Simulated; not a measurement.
# Starting-point dependence of the GW gap of KSrCeSbO6 (F-43m), part 2 of 2

One-shot GW is not self-consistent; how far does the start matter for KSrCeSbO6 (F-43m)?

G0W0 on several functionals, plane waves, PAW. Known limits of the many-body steps: not at the basis limit; f levels unsure; no spin polarisation; f levels unsure; no spin-orbit coupling.

So far. Step 2 (G0W0 on PBE): The gap on the mesh goes from 1.92 eV to 4.45 eV, a correction of +2.53 eV. The program marks an edge row as in doubt. Between the two edge states, bare exchange in place of the xc potential would open the gap by 20.28 eV, and correlation takes back 17.75 eV.

In doubt: masses and optical values from hybrid runs of this build are listed as unsure, which bears on the screening that GW takes from such a start; one-shot GW on d or f shells is unsure, so the values of those runs are not to be relied on.

## (3) G0W0 on HSE06

One-shot GW remembers its start. Another functional's orbitals and levels show by how much.

This step: G0W0 on HSE06, plane waves, PAW; PAW set soft_1.

Input file input.yaml:

```yaml
crystal:
  lattice:
    - [0.0, 4.23216437, 4.23216437]
    - [4.23216437, 0.0, 4.23216437]
    - [4.23216437, 4.23216437, 0.0]
  atoms:
    - { symbol: K, position: [0.75, 0.75, 0.75] }
    - { symbol: Sr, position: [0.25, 0.25, 0.25] }
    - { symbol: Ce, position: [0.0, 0.0, 0.0] }
    - { symbol: Sb, position: [0.5, 0.5, 0.5] }
    - { symbol: O, position: [0.73740685, 0.26259315, 0.26259315] }
    - { symbol: O, position: [0.26259315, 0.73740685, 0.73740685] }
    - { symbol: O, position: [0.73740685, 0.73740685, 0.26259315] }
    - { symbol: O, position: [0.26259315, 0.26259315, 0.73740685] }
    - { symbol: O, position: [0.26259315, 0.73740685, 0.26259315] }
    - { symbol: O, position: [0.73740685, 0.26259315, 0.73740685] }
kpoints:
  mp_grid: { grid: [4, 4, 4] }
hamiltonian:
  xc: hse06
  pseudopotentials: { kind: paw, paw: { folder: soft_1 } }
scf:
  occupations: { method: fixed }
gw:
  n_empty_bands: 831
  ecut_chi: 180.0
  qp_bands: [v3, c3]
  qp_kpoints: band_edges
  screening: { model: contour_deformation }
```

On the command line:

```console
dft run input.yaml --threads 2 --pin off --max-ram 92160MiB --backend cuda --events-out ev --progress --plain --runs-dir out --devices 1 --max-vram 13GiB
```

Numbers of over 12 decimals in the logs are rounded to 6 here.

Output:

```text
GPUs: using 1 of 1 available (devices: 1).
[...]
davidson cushion auto → on  (no smearing: the cushion is to keep the highest requested band from converging to the state above it; pin scf.eigensolver.cushion to override)
[...]
GPU FFT provider: cuFFT
GPU libraries: cuBLAS 13.8.2, cuFFT 12.4.0, cuSOLVER 12.3.4
Crystal: 10 atoms, lattice volume = 151.606 Å³
Basis set: ecut = 420 eV, 2975 PW (Γ)
Bands: 51, of which v1, the nominal top of the filled ones, is band 41 counted from 1 (40 counted from 0)
Symmetry: 24 space group operations
[...]
k-points: 8 of 64 (time reversal used)
[...]
GPU buffer pool allocated for 91125 grid points (all kernels)
[...]
SCF iter   1: F=—  HF=-21561.341510 eV  |F-HF|=—  |Δ(HF+E_count)|=         —  Δρ=1.76e-1  dr2=9.55e1  ethr=1.00e-1  ⟨swp⟩=4.9  Hψ=1254  notcnv=0
[...]
SCF iter  10: F=-21556.088726 eV  HF=-21556.088834 eV  |F-HF|=1.08e-4  |Δ(HF+E_count)|=   5.34e-4  Δρ=2.11e-4  dr2=1.08e-4  ethr=5.67e-6  ⟨swp⟩=2.0  Hψ=904  notcnv=0
SCF 1 stopped early in 10 iterations: F = -21556.088726 eV  dr2 = 1.08e-4
[...]
GPU FFT provider: cuFFT
GPU libraries: cuBLAS 13.8.2, cuFFT 12.4.0, cuSOLVER 12.3.4
[...]
GPU buffer pool allocated for 91125 grid points (all kernels)
[...]
Frozen-core exchange: fock
[...]
Internal energy: -21565.720396 eV  (E = F + TS)
E sigma→0 (E₀):  -21565.720396 eV
Fermi energy:    6.785826 eV
[...]
--- Band table (eV; the first three rows and the last of 8) ---
  k-point 0: bands = [... 37 lower, 5.6660, 6.7858, 6.7858, 6.7858, 10.6628, 10.8588, 10.8588, 10.8588, ... 1 higher]
  k-point 1: bands = [... 37 lower, 5.7739, 6.5682, 6.5682, 6.5986, 10.6673, 10.7723, 10.8341, 10.8341, ... 1 higher]
  k-point 2: bands = [... 37 lower, 6.0617, 6.2673, 6.3205, 6.3205, 10.5775, 10.6738, 10.8143, 10.8143, ... 1 higher]
  k-point 7: bands = [... 37 lower, 5.6340, 5.6734, 6.3502, 6.4240, 10.6791, 10.8055, 10.8283, 10.8296, ... 1 higher]
  guard bands above this table: 5 of the run's 51 bands. The solve was not asked for them (output.publish_guard_bands: true or output.eigenvalues: true publishes all)
[...]
0    39      6.7858   -26.0098     4.1458   -21.7812  0.7663     6.7029     6.7030  root
     0    40      6.7858   -26.0098     4.1458   -21.7812  0.7663     6.7029     6.7030  root
     0    41      6.7858   -26.0098     4.1458   -21.7812  0.7663     6.7029     6.7030  root
     0    42     10.6628   -22.1146   -10.6726   -34.1132  0.6451    12.0554    11.9889  root
     0    43     10.8588   -23.1633   -10.3379   -34.8522  0.6437    12.2788    12.2099  root
     0    44     10.8588   -23.1633   -10.3379   -34.8522  0.6437    12.2788    12.2099  root
     1    39      6.5682   -25.7003     4.0798   -21.5178  0.7666     6.4654     6.4656  root
     1    40      6.5682   -25.7003     4.0798   -21.5178  0.7666     6.4654     6.4656  root
[...]
7    41      6.4240   -25.6280     4.1036   -21.4168  0.7651     6.3163     6.3165  root
     7    42     10.6791   -22.2608   -10.7382   -34.3293  0.6433    12.0769    12.0093  root
     7    43     10.8055   -23.0111   -10.3322   -34.7028  0.6461    12.2337    12.1650  root
     7    44     10.8283   -23.1659   -10.2768   -34.8060  0.6463    12.2607    12.1916  root
[key lines of the parts left out:]
Free energy (F): -21565.720396 eV
```

It took 2 min on 1 × NVIDIA H100 80GB HBM3 (shared by 6 runs) with 2 threads of AMD EPYC 7R13 (Zen 3), shared host; peak memory 2.9 GiB; 2.6 min of CPU time.

Numbers from this step:

```yaml
bands_summed: 872
rpa_eps_infinity_on_this_mesh_eigenvalues: 3.444, 3.444, 3.444
plane_waves_in_the_screening_matrix: 869
q_points_in_the_mesh: 64
g0w0_gap_on_the_mesh: 5.286 eV
k_of_the_valence_top: 0, 0, 0
k_of_the_conduction_bottom: 0, 0, 0
starting_gap_on_the_mesh: 3.792 eV
z_at_the_valence_top: 0.7663
z_at_the_conduction_bottom: 0.6451
least_direct_g0w0_gap_on_the_computed_points: 5.286 eV
```

Against the run with 4×4×4 mesh, 831 empty bands, screening to 180 eV, PAW set soft_1 files on PBE, the gap moves by +0.83 eV, while the start moved by +1.87 eV.

## (4) G0W0 on PBE0

This step: G0W0 on PBE0, plane waves, PAW; PAW set soft_1.

input.yaml, as its differences from that of step 3:

```diff
@@ -19,3 +19,3 @@
 hamiltonian:
-  xc: hse06
+  xc: pbe0
   pseudopotentials: { kind: paw, paw: { folder: soft_1 } }
```

Output:

```text
GPUs: using 1 of 1 available (devices: 1).
[...]
GPU FFT provider: cuFFT
GPU libraries: cuBLAS 13.8.2, cuFFT 12.4.0, cuSOLVER 12.3.4
Crystal: 10 atoms, lattice volume = 151.606 Å³
Basis set: ecut = 420 eV, 2975 PW (Γ)
Bands: 51, of which v1, the nominal top of the filled ones, is band 41 counted from 1 (40 counted from 0)
Symmetry: 24 space group operations
[...]
k-points: 8 of 64 (time reversal used)
[...]
1    39      6.1695   -25.7027     3.9264   -21.9235  0.7806     6.3165     6.3168  root
     1    40      6.1695   -25.7027     3.9264   -21.9235  0.7806     6.3165     6.3168  root
[...]
7    41      6.0231   -25.6296     3.9480   -21.8232  0.7795     6.1646     6.1649  root
     7    42     11.0663   -22.2596   -10.3583   -33.8735  0.6689    12.3694    12.3218  root
     7    43     11.1907   -23.0072    -9.9651   -34.2514  0.6716    12.5178    12.4697  root
     7    44     11.2137   -23.1671    -9.9055   -34.3549  0.6720    12.5440    12.4959  root
[key lines of the parts left out:]
Free energy (F): -21564.340925 eV
Fermi energy:    6.390591 eV
```

The job ended after 2.2 min (1 × NVIDIA H100 80GB HBM3 (shared by 6 runs) with 2 threads; peak memory 3 GiB; 2.9 min of CPU time).

Numbers from this step:

| Property | Result |
| --- | --- |
| bands summed | 872 |
| RPA ε∞ on this mesh (eigenvalues) | 3.257, 3.257, 3.257 |
| plane waves in the screening matrix | 869 |
| G0W0 gap on the mesh | 5.715 eV |
| k of the valence top | 0, 0, 0 |
| k of the conduction bottom | 0, 0, -0.5 |
| starting gap on the mesh | 4.565 eV |
| least direct G0W0 gap on the computed points | 5.743 eV |

Against the run with 4×4×4 mesh, 831 empty bands, screening to 180 eV, PAW set soft_1 files on HSE06, the gap moves by +0.43 eV, while the start moved by +0.77 eV.

## (5) The starts together

All on the 4×4×4 mesh with 831 empty bands and screening to 180 eV. Times are wall times on 1 × NVIDIA H100 80GB HBM3 (shared by 6 runs) with 2 threads of AMD EPYC 7R13 (Zen 3), shared host, good to a factor of about two.

```csv
start,starting gap (eV),shift (eV),G0W0 gap (eV),RPA ε∞ (harmonic mean),"Z (valence, conduction)",time
PBE,1.92,+2.53,4.45,4.52,"0.71, 0.57",86 s
HSE06,3.79,+1.49,5.29,3.44,"0.77, 0.65",2 min
PBE0,4.57,+1.15,5.72,3.26,"0.78, 0.69",2.2 min
```

The parts of the quasiparticle energy at the two band edges (eV; QP = start + Σx + Σc − Vxc):

```csv
run,edge,start,Σx,Σc,Vxc,Z,QP
PBE,valence top,7.87,-25.97,4.68,-20.63,0.71,7.20
PBE,conduction bottom,9.79,-22.54,-13.07,-37.48,0.57,11.66
HSE06,valence top,6.79,-26.01,4.15,-21.78,0.77,6.70
HSE06,conduction bottom,10.66,-22.11,-10.67,-34.11,0.65,11.99
PBE0,valence top,6.39,-26.01,3.99,-22.18,0.78,6.56
PBE0,conduction bottom,10.96,-23.22,-8.96,-33.49,0.69,12.27
```

For a hybrid start, Vxc holds its share of exact exchange. Where G0W0 reorders the edges (HSE06), the two states listed lie further apart at the start than the starting gap.

## (6) Outcome

```
G0W0@PBE     : 4.45 eV (start 1.92 eV)
G0W0@HSE06   : 5.29 eV (start 3.79 eV)
G0W0@PBE0    : 5.72 eV (start 4.57 eV)
known limits : not at the basis limit; f levels unsure; no spin polarisation; f levels unsure; no spin-orbit coupling
```

The starting gaps span 2.64 eV and the G0W0 gaps 1.26 eV. Between PBE and PBE0, 1.26 eV of the 2.64 eV survives, 48 %. PBE0 screens less than PBE (ε∞ 3.26 against 4.52). Of the 1.26 eV by which its G0W0 gap is higher, the correlation part gives +4.79 eV, and exchange with the one-particle terms, which follow the orbitals, −3.53 eV. The smallest correction, +1.15 eV, is on PBE0, the start nearest to reproducing itself. Bands and cutoff are finite, so the gap is not at the basis limit. The miss can reach some tenths of an eV and take either sign; the mesh is an error of its own. Empty 4f levels lie among the conduction bands. Their place in the start is unsure; it enters the screening, and the edge itself where they lie low. The runs have no spin polarisation. For a closed low-spin shell that is the natural state; where a d or f shell is open it is a constraint, and the gap is then not the crystal's own. The compound holds f electrons or empty f levels, where one-shot G0W0 is unsure. The many-body steps are scalar-relativistic: spin-orbit coupling is not in them. The program marks a band-edge row as in doubt, so the gap is less sure than its digits.

[Paths, hosts, dates, memory and timing lines, banners, echoed tables and standing remarks are left out of the program output.]

[Logs are printed without paths, hosts, clocks, repeated set-up lines and the standing remarks that a program may print on its own settings, such as how far it seeks lower states.]

[Runs of the session that timed out or met a known fault of the program may be left out.]

[Cells called generated may have been cut or substituted from an entry of the Crystallography Open Database or the Materials Project.]

[Hosts, paths, dates, database ids (printed as entryN), source tags and the programs' standing remarks are cut or masked in the printed files.]
